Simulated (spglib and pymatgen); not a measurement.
**Sm3(GeRh)2 structure problem**

```
CELL_PARAMETERS angstrom
      5.62729     0.00000     0.00000
      0.00000     7.95832     0.00000
      0.00000     0.00000    13.37769
ATOMIC_POSITIONS crystal
  Sm 0.14567 0.39369 0.09940
  Sm 0.85433 0.60631 0.90060
  Sm 0.85433 0.60631 0.59940
  Sm 0.14567 0.39369 0.40060
  Sm 0.14567 0.10631 0.90060
  Sm 0.85433 0.89369 0.09940
  Sm 0.85433 0.89369 0.40060
  Sm 0.14567 0.10631 0.59940
  Sm 0.63517 0.25626 0.25000
  Sm 0.36483 0.74374 0.75000
  Sm 0.63517 0.24374 0.75000
  Sm 0.36483 0.75626 0.25000
  Ge 0.13852 0.10891 0.25000
  Ge 0.86148 0.89109 0.75000
  Ge 0.13852 0.39109 0.75000
  Ge 0.86148 0.60891 0.25000
  Ge 0.65411 0.25000 0.00000
  Ge 0.34589 0.75000 0.00000
  Ge 0.34589 0.75000 0.50000
  Ge 0.65411 0.25000 0.50000
  Rh 0.37690 0.04036 0.09185
  Rh 0.62310 0.95964 0.90815
  Rh 0.62310 0.95964 0.59185
  Rh 0.37690 0.04036 0.40815
  Rh 0.37690 0.45964 0.90815
  Rh 0.62310 0.54036 0.09185
  Rh 0.62310 0.54036 0.40815
  Rh 0.37690 0.45964 0.59185
```

Q: Convert this structure to an XYZ file.

A: 
```xyz
28
Lattice="5.6273 0.0000 0.0000 0.0000 7.9583 0.0000 0.0000 0.0000 13.3777" Properties=species:S:1:pos:R:3 pbc="T T T"
Sm     0.8197     3.1331     1.3297
Sm     4.8076     4.8252    12.0479
Sm     4.8076     4.8252     8.0186
Sm     0.8197     3.1331     5.3591
Sm     0.8197     0.8460    12.0479
Sm     4.8076     7.1123     1.3297
Sm     4.8076     7.1123     5.3591
Sm     0.8197     0.8460     8.0186
Sm     3.5743     2.0394     3.3444
Sm     2.0530     5.9189    10.0333
Sm     3.5743     1.9398    10.0333
Sm     2.0530     6.0186     3.3444
Ge     0.7795     0.8667     3.3444
Ge     4.8478     7.0916    10.0333
Ge     0.7795     3.1124    10.0333
Ge     4.8478     4.8459     3.3444
Ge     3.6809     1.9896     0.0000
Ge     1.9464     5.9687     0.0000
Ge     1.9464     5.9687     6.6888
Ge     3.6809     1.9896     6.6888
Rh     2.1209     0.3212     1.2287
Rh     3.5064     7.6371    12.1489
Rh     3.5064     7.6371     7.9176
Rh     2.1209     0.3212     5.4601
Rh     2.1209     3.6580    12.1489
Rh     3.5064     4.3004     1.2287
Rh     3.5064     4.3004     5.4601
Rh     2.1209     3.6580     7.9176
```

Coordinates from mp-1208959 of the Materials Project (computed, not measured). Worked out with spglib and pymatgen to 0.01 Å.
